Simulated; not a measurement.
Related cells compared by their band gap.

Cell A: CaF2 (fluorite, Fm-3m), 3 atoms in the cell, a perfect crystal on lattice vectors that match the other cells', k-point mesh 9×9×9 on the run's own vectors.

Cell B: a slab of CaF2 (fluorite, Fm-3m) cut along (111), 9 atoms, hexagonal cell of 3.90 Å (13.2 Å²), symmetry P-3m1, 8.0 Å thick under 16 Å of vacuum, in-plane vectors held at the crystal's; planes from bottom to top: (F | Ca | F) × 3; all atoms within 0.5 Å of the crystal's sites, in a cell too small to show a reconstruction; spin state with PBE: run without spin, k-point mesh 9×9×1.
```yaml
crystal:
  lattice:
    - [3.89691, 0.00000, 0.00000]
    - [-1.94845, 3.37482, 0.00000]
    - [0.00000, 0.00000, 23.95453]
  atoms:
    - { symbol: F, position: [0.66667, 0.33333, 0.33365] }
    - { symbol: Ca, position: [0.00000, 0.00000, 0.36759] }
    - { symbol: F, position: [0.33333, 0.66667, 0.40094] }
    - { symbol: F, position: [0.00000, 0.00000, 0.46656] }
    - { symbol: Ca, position: [0.33333, 0.66667, 0.50000] }
    - { symbol: F, position: [0.66667, 0.33333, 0.53344] }
    - { symbol: F, position: [0.33333, 0.66667, 0.59906] }
    - { symbol: Ca, position: [0.66667, 0.33333, 0.63241] }
    - { symbol: F, position: [0.00000, 0.00000, 0.66635] }
```

Computed with an electronic-structure code (plane waves, PAW), the program's default PAW set, cutoff 420 eV, 500 eV for r2SCAN. The structures are at rest with PBE, within the held lattices; other levels are single points on them. Neutral cells; Fermi-Dirac smearing of at most 0.05 eV in the solids, energies taken to zero width. The lattices are those relaxed with PBE, so at other levels the solids can be strained, which adds to the spread. Cells are local rest points, mostly with their start's symmetry. No correction for cell size. A dispersion term ran beside these levels; it doesn't touch the electrons. Gaps are highest filled to lowest empty Kohn-Sham level on the run's k-point mesh, states of defects and surfaces included; edges off the mesh make the true gap smaller, and under 0.08 eV counts as none.

Predict the band gap (eV) of each cell with PBE.


| system | PBE |
|---|---|
| A | 7.16 |
| B | 6.61 |

With PBE the value of A exceeds that of B by 0.55 eV.

Does the picture change with the functional?


```
cell  r2SCAN
----  ------
A       7.82
B       7.45
```

With r2SCAN the value of A exceeds that of B by 0.37 eV.

The program is a code for electronic structure.
